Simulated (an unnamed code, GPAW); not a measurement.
**How IrO (model structure) absorbs and reflects light**

Aim: the dielectric function of IrO (model structure), and the optical constants that follow from it. The structure is a model built here, which may or may not match a known phase. It was built so: All Co replaced by Ir in the P3m1 structure of CoO. The cell is first relaxed with the unnamed code.

Program: GPAW 26.7.0. Level of theory: DFT, revPBE, plane-wave PAW (GPAW data sets), scalar-relativistic, RPA, optical limit. Results are calculated unless marked as measured.

**1. Starting point**

It takes space group P6_3mc (No. 186, hexagonal). Conventional cell: a = 3.422 Å, b = 3.422 Å, c = 5.596 Å, α = 90.00°, β = 90.00°, γ = 120.00°. Nearest to Ir lie 4 O at 2.06 to 2.11 Å. Nearest to O lie 4 Ir at 2.06 to 2.11 Å. All Co replaced by Ir in the P3m1 structure of CoO. Farther neighbours and most contacts between anions are not listed.

Structure file:

```cif
data_structure
_symmetry_space_group_name_H-M 'P 1'
_symmetry_Int_Tables_number 1
_cell_length_a 3.4225
_cell_length_b 3.4225
_cell_length_c 5.5964
_cell_angle_alpha 90.000
_cell_angle_beta 90.000
_cell_angle_gamma 120.000
_cell_volume 56.77
loop_
_atom_site_label
_atom_site_type_symbol
_atom_site_fract_x
_atom_site_fract_y
_atom_site_fract_z
_atom_site_occupancy
Ir1 Ir 0.33333 0.66667 0.50336 1
Ir2 Ir 0.00000 0.00000 0.00347 1
O3 O 0.33333 0.66667 0.87156 1
O4 O 0.00000 0.00000 0.37161 1
```

**2. Relaxation**

Spectra hang on bond lengths, so the cell is first brought to its minimum.

This step: DFT, revPBE, plane-wave PAW, default files, scalar-relativistic, relaxation (unnamed code).

input.yaml reads:

```yaml
crystal:
  lattice:
    - [3.42248021, 0.0, 0.0]
    - [-1.7112401, 2.96395481, 0.0]
    - [0.0, 0.0, 5.59635336]
  atoms:
    - { symbol: Ir, position: [0.33333333, 0.66666667, 0.50336241] }
    - { symbol: Ir, position: [0.0, 0.0, 0.00347414] }
    - { symbol: O, position: [0.33333333, 0.66666667, 0.8715556] }
    - { symbol: O, position: [0.0, 0.0, 0.37160885] }
kpoints:
  mp_grid: { grid: [8, 8, 4] }
scf:
  occupations: { method: fermi_dirac, width: 0.05 }
hamiltonian:
  xc: revpbe
output:
  forces: true
  stress: true
relax:
  f_tol: 0.02
  max_steps: 50
  cell: {}
```

On the command line:

```console
dft run input.yaml --threads 1 --pin off --max-ram 4096MiB --backend cpu --events-out ev --progress --plain --runs-dir out
```

Numbers of over 12 decimals in the logs are rounded to 6 here.

The program printed:

```text
Engine: dft, aarch64-unknown-linux-gnu
Pseudopotentials: kind: paw
Pseudopotential: Ir, paw, valence charge 17, recommended cutoff 420 eV (normal), Ir.paw
Pseudopotential: O, paw, valence charge 6, recommended cutoff 420 eV (normal), O.paw
Functional definition: revPBE
  parameter kappa = 1.245
  parameter beta = 0.066725
  exchange = pbe_x(kappa = kappa, mu = beta*pi^2/3)
  correlation = pbe_c(beta = beta)
Crystal: 4 atoms, lattice volume = 56.770 Å³
Basis set: ecut = 420 eV, 1099 PW (Γ), exchange–correlation on 48×48×80 points (8 copies of the dense FFT grid, shifted against one another)
Bands: 28, of which v1, the nominal top of the filled ones, is band 23 counted from 1 (22 counted from 0)
Symmetry: 6 space group operations
Space group: P3m1 (ITA 156), of the structure as read, at distance tolerance 3.8e-5 Å
k-points: 35 of 256 (time reversal used)
Non-local potential: Ir, projectors of the file, l = 0: 3, l = 1: 2, l = 2: 2, l = 3: 1
Non-local potential: O, projectors of the file, l = 0: 2, l = 1: 2, l = 2: 1
PAW form: soft (Blöchl's): semilocal exchange-correlation on the pseudo side does not see the compensation charge
PAW frozen core: Ir, regenerated for the run's functional, and the local potential with it (the file was generated under x = pbe(κ = 0.804, μ = 0.219515), c = pbe(β = 0.066725))
PAW frozen core: O, regenerated for the run's functional, and the local potential with it (the file was generated under x = pbe(κ = 0.804, μ = 0.219515), c = pbe(β = 0.066725))
PAW one-centre angular grid: Ir, 590 points (default); XC on 64 Gauss nodes
PAW one-centre angular grid: O, 110 points (default); XC on 64 Gauss nodes
Initial density: superposition of atomic densities (neutral atoms: chi_scale 0, normalization atom), corrected by the library's trained network
Initial wavefunctions: pseudopotential atomic-orbital guess
Functional: x = revpbe(κ = 1.245, μ = 0.219515), c = pbe(β = 0.066725)
SCF iter   1: F=—  HF=-25019.056961 eV  |F-HF|=—  |Δ(HF+E_count)|=         —  Δρ=1.11e-2  dr2=2.50e-2  ethr=1.77e-3  ⟨swp⟩=5.9  Hψ=3665  notcnv=0
preconditioner: auto → Kerker (q_TF=auto, 2.634 Å⁻¹)  [metal: Δε(μ)=0.072 eV  Ē_g=8.212 eV  σ=0.050 eV  W_gap=0.33  n_scr=22 (ndim 8)  ℏωp=27.0 eV  f_vac=0.008  D(μ)=4.11/eV (n_scr^D=36)]
SCF iter   2: F=—  HF=-25019.054043 eV  |F-HF|=—  |Δ(HF+E_count)|=   2.92e-3  Δρ=4.19e-3  dr2=3.56e-3  ethr=5.43e-5  ⟨swp⟩=1.6  Hψ=1541  notcnv=0
SCF iter   3: F=—  HF=-25019.055151 eV  |F-HF|=—  |Δ(HF+E_count)|=   1.11e-3  Δρ=9.77e-4  dr2=4.15e-4  ethr=7.75e-6  ⟨swp⟩=2.9  Hψ=1807  notcnv=0
SCF iter   4: F=—  HF=-25019.055551 eV  |F-HF|=—  |Δ(HF+E_count)|=   3.99e-4  Δρ=2.26e-4  dr2=2.92e-5  ethr=9.01e-7  ⟨swp⟩=2.0  Hψ=1431  notcnv=0
SCF iter   5: F=—  HF=-25019.055437 eV  |F-HF|=—  |Δ(HF+E_count)|=   1.14e-4  Δρ=6.08e-5  dr2=1.72e-6  ethr=6.34e-8  ⟨swp⟩=2.0  Hψ=1435  notcnv=0
SCF iter   6: F=—  HF=-25019.055437 eV  |F-HF|=—  |Δ(HF+E_count)|=   4.24e-7  Δρ=1.90e-5  dr2=2.01e-7  ethr=3.74e-9  ⟨swp⟩=2.4  Hψ=1573  notcnv=0
SCF iter   7: F=-25019.055437 eV  HF=-25019.055437 eV  |F-HF|=6.14e-9  |Δ(HF+E_count)|=   6.00e-8  Δρ=4.74e-6  dr2=1.74e-8  ethr=2.17e-10  ⟨swp⟩=4.0  Hψ=2999  notcnv=0
SCF 1 converged in 7 iterations: F = -25019.055437 eV  dr2 = 1.74e-8
  greatest PAW one-centre occupation: 1.000 electrons in one spin orbital (limit 2), on the Ir atom at site 0 (counted from 0), in its partial waves of l = 0
relax step   1: F+E_penalty+E_count = -25019.05543706 eV  Δ(F+E_penalty+E_count) = +0.000e0 eV  max|allowed force component| = 2.421e-2 eV/Å  Δτ_max = 0.0000 Å  P = -3.136 GPa  Ω = 56.770 Å³  (7 SCF iters, dr2 threshold 1.00e-7 eV, accepted)
Crystal: 4 atoms, lattice volume = 55.456 Å³
Basis set: ecut = 420 eV, 1111 PW (Γ), exchange–correlation on 48×48×80 points (8 copies of the dense FFT grid, shifted against one another)
Initial density: handed on by an earlier stage of this run
Initial wavefunctions: those handed on with the density
iter 1 solved again at ethr=1.76e-4 eV; its pass at ethr=3.10e-3 eV (dr2=8.09e-2 eV) is discarded
SCF iter   1: F=—  HF=-25019.409094 eV  |F-HF|=—  |Δ(HF+E_count)|=         —  Δρ=2.03e-2  dr2=8.24e-2  ethr=1.76e-4  ⟨swp⟩=1.0  Hψ=4914  notcnv=0
preconditioner: auto → Kerker (q_TF=auto, 2.645 Å⁻¹)  [metal: Δε(μ)=0.014 eV  Ē_g=8.379 eV  σ=0.050 eV  W_gap=0.07  n_scr=22 (ndim 8)  ℏωp=27.3 eV  f_vac=0.001  D(μ)=4.12/eV (n_scr^D=36)]
SCF iter   2: F=—  HF=-25019.395934 eV  |F-HF|=—  |Δ(HF+E_count)|=   1.32e-2  Δρ=1.06e-2  dr2=2.30e-2  ethr=1.76e-4  ⟨swp⟩=1.3  Hψ=996  notcnv=0
SCF iter   3: F=—  HF=-25019.392810 eV  |F-HF|=—  |Δ(HF+E_count)|=   3.12e-3  Δρ=1.28e-3  dr2=7.72e-4  ethr=5.01e-5  ⟨swp⟩=2.5  Hψ=1411  notcnv=0
SCF iter   4: F=—  HF=-25019.392987 eV  |F-HF|=—  |Δ(HF+E_count)|=   1.77e-4  Δρ=3.62e-4  dr2=9.32e-5  ethr=1.68e-6  ⟨swp⟩=2.3  Hψ=1426  notcnv=0
SCF iter   5: F=—  HF=-25019.392920 eV  |F-HF|=—  |Δ(HF+E_count)|=   6.70e-5  Δρ=9.96e-5  dr2=4.30e-6  ethr=2.03e-7  ⟨swp⟩=2.0  Hψ=1427  notcnv=0
SCF iter   6: F=—  HF=-25019.392923 eV  |F-HF|=—  |Δ(HF+E_count)|=   3.11e-6  Δρ=2.70e-5  dr2=4.43e-7  ethr=8.70e-10  ⟨swp⟩=4.8  Hψ=3362  notcnv=0
SCF iter   7: F=-25019.392924 eV  HF=-25019.392924 eV  |F-HF|=3.01e-8  |Δ(HF+E_count)|=   5.86e-7  Δρ=8.12e-6  dr2=4.10e-8  ethr=8.70e-10  ⟨swp⟩=4.0  Hψ=3112  notcnv=0
SCF 2 converged in 7 iterations: F = -25019.392924 eV  dr2 = 4.10e-8
relax step   2: F+E_penalty+E_count = -25019.39292357 eV  Δ(F+E_penalty+E_count) = -3.375e-1 eV  max|allowed force component| = 2.414e-1 eV/Å  Δτ_max = 0.0419 Å  P = -2.483 GPa  Ω = 55.456 Å³  energy of the carried Pulay correction = +3.547e-3 eV  (7 SCF iters, dr2 threshold 4.00e-7 eV, accepted)
Crystal: 4 atoms, lattice volume = 53.160 Å³
Basis set: ecut = 420 eV, 1041 PW (Γ), exchange–correlation on 48×48×80 points (8 copies of the dense FFT grid, shifted against one another)
iter 1 solved again at ethr=8.91e-5 eV; its pass at ethr=3.10e-3 eV (dr2=4.10e-2 eV) is discarded
SCF iter   1: F=—  HF=-25019.775605 eV  |F-HF|=—  |Δ(HF+E_count)|=         —  Δρ=1.76e-2  dr2=4.03e-2  ethr=8.91e-5  ⟨swp⟩=1.0  Hψ=4943  notcnv=0
preconditioner: auto → Kerker (q_TF=auto, 2.663 Å⁻¹)  [metal: Δε(μ)=0.014 eV  Ē_g=8.731 eV  σ=0.050 eV  W_gap=0.07  n_scr=22 (ndim 8)  ℏωp=27.9 eV  f_vac=0.000  D(μ)=3.22/eV (n_scr^D=36)]
SCF iter   2: F=—  HF=-25019.774356 eV  |F-HF|=—  |Δ(HF+E_count)|=   1.25e-3  Δρ=9.40e-3  dr2=1.30e-2  ethr=8.75e-5  ⟨swp⟩=1.0  Hψ=980  notcnv=0
SCF iter   3: F=—  HF=-25019.774920 eV  |F-HF|=—  |Δ(HF+E_count)|=   5.64e-4  Δρ=9.66e-4  dr2=5.94e-4  ethr=2.82e-5  ⟨swp⟩=1.9  Hψ=1446  notcnv=0
[...]
relax step   9: F+E_penalty+E_count = -25021.21400010 eV  Δ(F+E_penalty+E_count) = -1.783e-1 eV  max|allowed force component| = 1.151e0 eV/Å  Δτ_max = 0.0218 Å  P = -3.989 GPa  Ω = 47.439 Å³  energy of the carried Pulay correction = +2.713e-2 eV  (11 SCF iters, accepted)
relax step  10: F+E_penalty+E_count = -25021.33771822 eV  Δ(F+E_penalty+E_count) = -1.237e-1 eV  max|allowed force component| = 3.280e-2 eV/Å  Δτ_max = 0.0424 Å  P = -2.985 GPa  Ω = 47.587 Å³  energy of the carried Pulay correction = +2.666e-2 eV  (6 SCF iters, dr2 threshold 4.00e-7 eV, accepted)
relax step  11: F+E_penalty+E_count = -25021.35167078 eV  Δ(F+E_penalty+E_count) = -1.395e-2 eV  max|allowed force component| = 2.704e-2 eV/Å  Δτ_max = 0.0050 Å  P = +0.009 GPa  Ω = 46.833 Å³  energy of the carried Pulay correction = +2.906e-2 eV  (6 SCF iters, dr2 threshold 4.00e-7 eV, accepted)
relax step  12: F+E_penalty+E_count = -25021.35199376 eV  Δ(F+E_penalty+E_count) = -3.230e-4 eV  max|allowed force component| = 4.638e-3 eV/Å  Δτ_max = 0.0041 Å  P = -0.339 GPa  Ω = 46.813 Å³  energy of the carried Pulay correction = +2.913e-2 eV  (6 SCF iters, dr2 threshold 4.00e-7 eV, accepted)
relax step  13: F+E_penalty+E_count = -25021.35224470 eV  Δ(F+E_penalty+E_count) = -2.509e-4 eV  max|allowed force component| = 8.257e-4 eV/Å  Δτ_max = 0.0013 Å  P = -0.004 GPa  Ω = 46.789 Å³  energy of the carried Pulay correction = +2.920e-2 eV  (6 SCF iters, dr2 threshold 4.00e-7 eV, accepted)
relax step  14: F+E_penalty+E_count = -25021.53320733 eV  Δ(F+E_penalty+E_count) = -1.810e-1 eV  max|allowed force component| = 1.646e-1 eV/Å  Δτ_max = 0.0000 Å  P = +4.590 GPa  Ω = 46.789 Å³  stress off target by 1.35e1 GPa  SCF on the basis re-selected at this cell (its energy is not comparable with the rows above)  (8 SCF iters)
relax step  15: F+E_penalty+E_count = -25021.57831051 eV  Δ(F+E_penalty+E_count) = -4.510e-2 eV  max|allowed force component| = 9.698e-2 eV/Å  Δτ_max = 0.0155 Å  P = +1.762 GPa  Ω = 47.031 Å³  energy of the carried Pulay correction = -2.729e-4 eV  (6 SCF iters, dr2 threshold 4.00e-7 eV, accepted)
relax step  16: F+E_penalty+E_count = -25021.58104450 eV  Δ(F+E_penalty+E_count) = -2.734e-3 eV  max|allowed force component| = 7.373e-2 eV/Å  Δτ_max = 0.0011 Å  P = -0.199 GPa  Ω = 47.256 Å³  energy of the carried Pulay correction = -8.333e-4 eV  (6 SCF iters, dr2 threshold 4.00e-7 eV, accepted)
relax step  17: F+E_penalty+E_count = -25021.58136174 eV  Δ(F+E_penalty+E_count) = -3.172e-4 eV  max|allowed force component| = 6.035e-3 eV/Å  Δτ_max = 0.0018 Å  P = +0.002 GPa  Ω = 47.267 Å³  energy of the carried Pulay correction = -8.727e-4 eV  (6 SCF iters, dr2 threshold 4.00e-7 eV, accepted)
relax step  18: F+E_penalty+E_count = -25021.58300745 eV  Δ(F+E_penalty+E_count) = -1.646e-3 eV  max|allowed force component| = 5.099e-3 eV/Å  Δτ_max = 0.0000 Å  P = +0.052 GPa  Ω = 47.267 Å³  stress off target by 2.09e-1 GPa  SCF on the basis re-selected at this cell (its energy is not comparable with the rows above)  (6 SCF iters)
relax step  19: F+E_penalty+E_count = -25021.58302309 eV  Δ(F+E_penalty+E_count) = -1.564e-5 eV  max|allowed force component| = 3.054e-3 eV/Å  Δτ_max = 0.0007 Å  P = -0.019 GPa  Ω = 47.279 Å³  energy of the carried Pulay correction = -1.748e-5 eV  (6 SCF iters, dr2 threshold 1.09e-7 eV, accepted)
iter 1 solved again at ethr=9.52e-8 eV; its pass at ethr=3.10e-3 eV (dr2=4.38e-5 eV) is discarded
SCF iter   1: F=—  HF=-25021.582886 eV  |F-HF|=—  |Δ(HF+E_count)|=         —  Δρ=1.53e-5  dr2=2.33e-8  ethr=9.52e-8  ⟨swp⟩=3.8  Hψ=6386  notcnv=0
preconditioner: auto → Kerker (q_TF=auto, 2.716 Å⁻¹)  [metal: Δε(μ)=0.037 eV  Ē_g=8.681 eV  σ=0.050 eV  W_gap=0.18  n_scr=12 (ndim 8)  ℏωp=29.6 eV  f_vac=0.000  D(μ)=4.00/eV (n_scr^D=50)]
SCF iter   2: F=—  HF=-25021.583028 eV  |F-HF|=—  |Δ(HF+E_count)|=   1.43e-4  Δρ=6.93e-6  dr2=5.00e-9  ethr=5.06e-11  ⟨swp⟩=3.0  Hψ=2505  notcnv=0
SCF iter   3: F=—  HF=-25021.583028 eV  |F-HF|=—  |Δ(HF+E_count)|=  8.73e-10  Δρ=4.78e-6  dr2=2.38e-9  ethr=1.09e-11  ⟨swp⟩=1.0  Hψ=980  notcnv=0
SCF iter   4: F=—  HF=-25021.583029 eV  |F-HF|=—  |Δ(HF+E_count)|=  8.80e-10  Δρ=1.40e-6  dr2=2.27e-10  ethr=5.16e-12  ⟨swp⟩=1.0  Hψ=999  notcnv=0
iter 5 did not close the SCF: its close was put off for the readings that it lacked (scf_convergence_deferred on its scf_iter line)
SCF iter   5: F=-25021.583029 eV  HF=-25021.583029 eV  |F-HF|=7.28e-12  |Δ(HF+E_count)|=  9.46e-11  Δρ=4.47e-7  dr2=2.46e-11  ethr=1.00e-12  ⟨swp⟩=1.0  Hψ=980  notcnv=0
SCF iter   6: F=-25021.583029 eV  HF=-25021.583029 eV  |F-HF|=7.28e-12  |Δ(HF+E_count)|=  7.28e-12  Δρ=1.52e-7  dr2=2.76e-12  ethr=1.00e-12  ⟨swp⟩=3.0  Hψ=3323  notcnv=0
SCF 20 converged in 6 iterations: F = -25021.583029 eV  dr2 = 2.76e-12
relax step  20: F+E_penalty+E_count = -25021.58302850 eV  Δ(F+E_penalty+E_count) = -5.415e-6 eV  max|allowed force component| = 3.067e-3 eV/Å  Δτ_max = 0.0000 Å  P = -0.019 GPa  Ω = 47.279 Å³  stress off target by 3.53e-2 GPa  SCF on the basis re-selected at this cell (its energy is not comparable with the rows above)  (6 SCF iters)
basis re-selected at this cell: Δ(F+E_penalty+E_count) = -5.415e-6 eV, ΔP = +0.000 GPa vs the last step (what re-selecting the basis moved, of the pressure what is left beyond the Pulay correction that the steps carried, after the strain that the cell walked since its last selection, with what the two solves' SCF thresholds leave and, on support functions, any second-order correction that the steps lacked; it is no m [...]
SCF converged after 6 iterations
Free energy (F): -25021.583029 eV
Harris-Foulkes:  -25021.583029 eV  (|F-HF|=7.28e-12)
Internal energy: -25021.550402 eV  (E = F + TS)
E sigma→0 (E₀):  -25021.566715 eV
Entropy (-TS):   -0.032626 eV (-8.157 meV/atom)
Fermi energy:    17.320666 eV
--- Per-component energies (eV) ---
  E_band       = -351.005635
  E_kinetic    = 1588.518313
  E_local      = -3308.192775  (includes V_loc(G=0)·N_el)
  E_nonlocal   = 240.864914
  E_hartree    = 1220.535236
  E_xc         = -679.475376
  E_vxc        = -782.095364  (∫ρ·V_xc dr)
  E_paw        = -18782.276179  (= ΣΔE_a)
  E_vpaw       = -531.175829  (= ΣTr[D̂ρ^β])
  E_aug_tail   = 0.004645  (compensation charges beyond the density's cutoff)
  E_ewald      = -5301.451844
  E_core_change = -0.077337  (= ΣΔE_core)
  E_smearing   = -0.032626  (= −TS)
  E_closure    = 0.000000  (closes the sum)
  Σ components = -25021.583029   (vs F -25021.583029, Δ=0.00e0)
--- Forces (eV/Å), atoms counted from 1 ---
  atom   1  Ir     0.00000000    -0.00000000     0.00272448
  atom   2  Ir    -0.00000000     0.00000000     0.00280808
  atom   3  O      0.00000000    -0.00000000    -0.00245762
  atom   4  O     -0.00000000     0.00000000    -0.00306468
  max |Σ_I F_I| component: 1.03e-5 eV/Å
--- Stress (GPa, compression-positive) ---
       -0.010903       0.000000       0.000000
        0.000000      -0.010903       0.000000
        0.000000       0.000000      -0.035250
  P = ⅓ Tr σ = -0.0190 GPa (-0.190 kbar)
--- Relaxed structure (17 steps of the walk, 16 accepted, 3 SCFs on fresh bases) ---
  F+E_penalty+E_count = -25021.58302850 eV   max|allowed force component| = 3.067e-3 eV/Å   (the final SCF, on the basis selected at the relaxed cell)
  cell:  # Å, volume = 47.2791 Å³
    - [2.757779, -2.326097544373926e-9, 3.880834243374302e-17]
    - [-1.378890, 2.388307, -9.702085610798081e-18]
    - [6.345842317506343e-17, 1.831886878879005e-17, 7.178261]
  atoms:
    - { symbol: Ir, position: [0.333333, 0.666667, 0.555831] }
    - { symbol: Ir, position: [-5.696540344766483e-18, 3.1414768947261726e-17, 0.055842] }
    - { symbol: O, position: [0.333333, 0.666667, 0.819152] }
    - { symbol: O, position: [-3.1326715588298045e-17, 2.4091861736352465e-17, 0.319177] }
```

Run time: 68 s. Hardware: 1 thread of Arm Neoverse V2, shared host; peak memory 0.36 GiB.

Relaxation path:

| step | energy less that of the first step (eV) | largest force component (eV/Å) | pressure (GPa) | volume (Å³) |
| --- | --- | --- | --- | --- |
| 1 | 0.0000 | 0.0242 | -3.14 | 56.77 |
| 2 | -0.3375 | 0.2414 | -2.48 | 55.46 |
| 3 | -0.7195 | 0.1620 | 2.57 | 53.16 |
| 4 | -1.0047 | 0.2479 | -1.31 | 53.45 |
| 5 | -1.2862 | 0.6155 | 0.84 | 51.10 |
| 6 | -1.3100 | 0.7711 | 1.75 | 50.66 |
| 7 | -1.9803 | 1.4160 | -9.79 | 48.94 |
| 8 | -0.9704 | 7.3320 | 45.63 | 43.79 |
| 9 | -2.1586 | 1.1511 | -3.99 | 47.44 |
| 10 | -2.2823 | 0.0328 | -2.98 | 47.59 |
| 11 | -2.2962 | 0.0270 | 0.01 | 46.83 |
| 12 | -2.2966 | 0.0046 | -0.34 | 46.81 |
| 13 | -2.2968 | 0.0008 | 0.00 | 46.79 |
| 14* | -2.4778 | 0.1646 | 4.59 | 46.79 |
| 15 | -2.5229 | 0.0970 | 1.76 | 47.03 |
| 16 | -2.5256 | 0.0737 | -0.20 | 47.26 |
| 17 | -2.5259 | 0.0060 | 0.00 | 47.27 |
| 18* | -2.5276 | 0.0051 | 0.05 | 47.27 |
| 19 | -2.5276 | 0.0031 | -0.02 | 47.28 |
| 20* | -2.5276 | 0.0031 | -0.02 | 47.28 |

Relaxation steps marked * repeat the geometry before them on a plane-wave basis chosen anew for their cell, so energy and pressure can jump there. Relaxation step 8 was tried and not accepted.

The run keeps the 6 symmetry operations that it works with, so distortions that break them were not tested.

| cell as run | before | after | change |
| --- | --- | --- | --- |
| a (Å) | 3.422 | 2.758 | -19.4 % |
| b (Å) | 3.422 | 2.758 | -19.4 % |
| c (Å) | 5.596 | 7.178 | +28.3 % |
| volume (Å³/atom) | 14.19 | 11.82 | -16.7 % |

The atoms that moved most (Å, as changes of fractional coordinates times the final cell):

| atom | dx | dy | dz | length |
| --- | --- | --- | --- | --- |
| Ir1 | 0.000 | 0.000 | 0.377 | 0.377 |
| O4 | 0.000 | 0.000 | -0.376 | 0.376 |
| O3 | 0.000 | 0.000 | -0.376 | 0.376 |
| Ir2 | 0.000 | 0.000 | 0.376 | 0.376 |

Final coordinates:

```
Ir O
1.0
     2.75778    0.00000    0.00000
    -1.37889    2.38831    0.00000
     0.00000    0.00000    7.17826
Ir O
2 2
Direct
  0.33333 0.66667 0.55583
  0.00000 0.00000 0.05584
  0.33333 0.66667 0.81915
  0.00000 0.00000 0.31918
```

The relaxation ends with a largest force component of 0.0031 eV/Å and a pressure of -0.02 GPa.

(Continued in part 2 of 3.)

[Machine, clock and banner lines and Python warnings are left out of the logs.]

[Logs are printed without paths, hosts, clocks, repeated set-up lines and the standing remarks that a program may print on its own settings, such as how far it seeks lower states.]

[Hosts, paths, dates, database ids (printed as entryN), source tags and the programs' standing remarks are cut or masked in the printed files.]
